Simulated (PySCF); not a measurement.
Ligand exchange on a metal centre used in film growth or etching (Ti Br-H). Isolated molecules, 0 K electronic values unless said otherwise.

All values below come from PySCF with B3LYP-D3(BJ)/def2-TZVP // TPSS-D3(BJ)/def2-SVP. B3LYP has the VWN-RPA correlation part, as in Gaussian. 

```tsv
species	coordination number	charge on the central atom (Mulliken) (e)	HOMO–LUMO gap (eV)
0 of 4 Br replaced by H ([Ti(Br)4])	4	0.95	?
1 of 4 Br replaced by H ([Ti(Br)3(H)])	4	0.88	4.80
2 of 4 Br replaced by H ([Ti(Br)2(H)2])	4	0.80	?
3 of 4 Br replaced by H	4	0.71	5.37
4 of 4 Br replaced by H ([Ti(H)4])	4	0.61	?
```

Complete the blanks.


- 0 of 4 Br replaced by H ([Ti(Br)4]), HOMO–LUMO gap (eV): 4.52
- 2 of 4 Br replaced by H ([Ti(Br)2(H)2]), HOMO–LUMO gap (eV): 5.15
- 4 of 4 Br replaced by H ([Ti(H)4]), HOMO–LUMO gap (eV): 5.40
